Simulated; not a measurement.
A self-consistent single point of the (100) slab of La (cut from a parent of space group no. 194; 12 atoms in the cell) with the unnamed code.

Method: PBE, PAW files (plane waves; the unnamed code).

```
La
1.0
    3.82213     0.00000     0.00000
    0.00000    12.12314     0.00000
    0.00000     0.00000    18.76720
La
12
Direct
  0.75000   0.00000   0.32482
  0.75000   0.50000   0.32482
  0.25000   0.25000   0.38321
  0.25000   0.75000   0.26642
  0.25000   0.00000   0.50000
  0.25000   0.50000   0.50000
  0.75000   0.25000   0.55839
  0.75000   0.75000   0.44161
  0.75000   0.00000   0.67518
  0.75000   0.50000   0.67518
  0.25000   0.25000   0.73358
  0.25000   0.75000   0.61679
```

Reference input (self-consistent single point, DFT, PBE, plane waves, PAW files): kpoints.mp_grid.grid = 6 2 1; hamiltonian.xc = pbe; hamiltonian.pseudopotentials = {kind: paw} (the program's default PAW files); scf.occupations.method = fermi_dirac; scf.occupations.width = 0.01 Ry. This run's input differs from it in these lines:

Input for the unnamed code:
```diff
@@ -21,3 +21,3 @@
   mp_grid:
-    grid: [6, 2, 1]
+    grid: [5, 2, 1]
 hamiltonian:
@@ -30,3 +30,3 @@
     method: fermi_dirac
-    width: 0.01 Ry
+    width: 0.022 Ry
 output:
```

Output, abridged:

```
SCF iter   1: F=—  HF=-75010.667748 eV  |F-HF|=—  |Δ(HF+E_count)|=         —  Δρ=2.09e-2  dr2=8.55e1  ethr=3.10e-3  ⟨swp⟩=8.7  Hψ=4410  notcnv=0
all-band conjugate gradients solve this SCF's bands
preconditioner: auto → LDOS
SCF iter   2: F=—  HF=-75006.869277 eV  |F-HF|=—  |Δ(HF+E_count)|=    3.80e0  Δρ=2.40e-2  dr2=9.66e1  ethr=3.10e-3  ⟨swp⟩=3.8  Hψ=3874  notcnv=0
   [... lines left out ...]
SCF iter  11: F=—  HF=-75002.783592 eV  |F-HF|=—  |Δ(HF+E_count)|=   2.58e-7  Δρ=1.77e-6  dr2=2.49e-7  ethr=7.58e-11  ⟨swp⟩=11.3  Hψ=4944  notcnv=0
SCF iter  12: F=-75002.783592 eV  HF=-75002.783592 eV  |F-HF|=3.81e-9  |Δ(HF+E_count)|=   3.78e-9  Δρ=7.78e-7  dr2=1.24e-8  ethr=7.58e-11  ⟨swp⟩=4.5  Hψ=2452  notcnv=0
the bands leave out some 3.692e-3 electrons a cell, over the threshold 1e-3 (scf.eigensolver.empty_state_threshold) …
SCF 1 converged in 12 iterations: F = -75002.783592 eV  dr2 = 1.24e-8
Free energy (F): -75002.783592 eV
Internal energy: -74995.105788 eV  (E = F + TS)
E sigma→0 (E₀):  -74998.944690 eV
Entropy (-TS):   -7.677804 eV (-639.817 meV/atom)
Fermi energy:    4.242776 eV
--- Forces (eV/Å), atoms counted from 1 ---
  atom   1  La     0.00000000    -0.02775305     0.03311202
  atom   2  La    -0.00000000     0.02775305     0.03311202
  atom   3  La    -0.00000000     0.00000000     0.07158354
  atom   4  La    -0.00000000     0.00000000     0.13778931
  atom   5  La     0.00000000     0.00000000     0.00000000
  atom   6  La     0.00000000     0.00000000     0.00000000
  atom   7  La     0.00000000     0.00000000     0.06788126
  atom   8  La    -0.00000000    -0.00000000    -0.06788126
   [... lines left out ...]
  atom  12  La     0.00000000    -0.00000000    -0.07158354
--- Stress (GPa, compression-positive) ---
       -0.260359      -0.000000      -0.000000
       -0.000000      -0.162726      -0.000000
       -0.000000      -0.000000      -0.337398
  P = ⅓ Tr σ = -0.2535 GPa (-2.535 kbar)
  The stress holds the Pulay correction. Without it, at fixed plane waves, as pw.x and ABINIT print it: P = -0.2559 GPa
```

The run converged in 12 iterations. Against the reference run the free energy drops by 239 meV/atom and the largest force goes from 0.263 to 0.138 eV/Å.

The starting cell comes from a database of computed structures (which also holds hypothetical and non-ambient phases and stackings), without a prior relaxation at this level. The slab is cut from that crystal, and its faces are unrelaxed. Its lattice was rescaled in the plane by a random factor within 2.5 % of one.

Cost on one core of a shared machine: roughly 60 s.
